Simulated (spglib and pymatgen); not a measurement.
## Tl$_{4}$SnS$_{3}$: one structure

This cell was written in a non-standard basis with a shifted origin.

```
CELL_PARAMETERS angstrom
    -10.56057     7.03879    13.49720
     -2.90303     5.17121    15.54811
     -6.27547     9.65756    -0.11752
ATOMIC_POSITIONS crystal
  S  0.31621 0.52459 0.35925
  S  0.81621 0.52459 0.01869
  S  0.48091 0.02459 0.02427
  S  0.81621 0.52459 0.35925
  S  0.47565 0.86515 0.85925
  S  0.15677 0.18403 0.51869
  S  0.97565 0.86515 0.85925
  S  0.15151 0.02459 0.85367
  S  0.65151 0.02459 0.35367
  S  0.31621 0.52459 0.01869
  S  0.65677 0.18403 0.51869
  S  0.98091 0.02459 0.52427
  Sn 0.30626 0.02459 0.19892
  Sn 0.80626 0.02459 0.69892
  Sn 0.82616 0.02459 0.17902
  Sn 0.32616 0.02459 0.67902
  Tl 0.15625 0.54379 0.98926
  Tl 0.87559 0.82445 0.47006
  Tl 0.69465 0.50539 0.97006
  Tl 0.19465 0.50539 0.67020
  Tl 0.47617 0.50539 0.68854
  Tl 0.15711 0.82445 0.20774
  Tl 0.97531 0.22473 0.17020
  Tl 0.25683 0.22473 0.90788
  Tl 0.65625 0.54379 0.68940
  Tl 0.37559 0.82445 0.48926
  Tl 0.65711 0.82445 0.18854
  Tl 0.47531 0.22473 0.18940
  Tl 0.97617 0.50539 0.38868
  Tl 0.75683 0.22473 0.88868
  Tl 0.43777 0.54379 0.40788
  Tl 0.93777 0.54379 0.70774
```

Question: Reduce this cell to its standard setting and name the space group.

Answer: Tetragonal, point group 4/mmm, Pearson symbol tP32; the primitive cell holds 32 atoms. Sites, in one of the equivalent choices of origin:

Space group P4/ncc, origin choice 1 (No. 130); a = b = 8.1444 Å, c = 14.5114 Å, α = β = γ = 90.00°

| atom | site | symmetry | x | y | z |
|---|---|---|---|---|---|
| Tl | 16g | 1 | 0.3405 | 0.3597 | 0.1092 |
| Sn | 4c | 4.. | 0.5000 | 0.0000 | 0.2401 |
| S | 8f | ..2 | 0.1703 | 0.1703 | 0.2500 |
| S | 4c | 4.. | 0.0000 | 0.5000 | 0.0853 |

Structure: Materials Project mp-9622, relaxed with DFT. (spglib and pymatgen; tolerance 0.01 Å.)
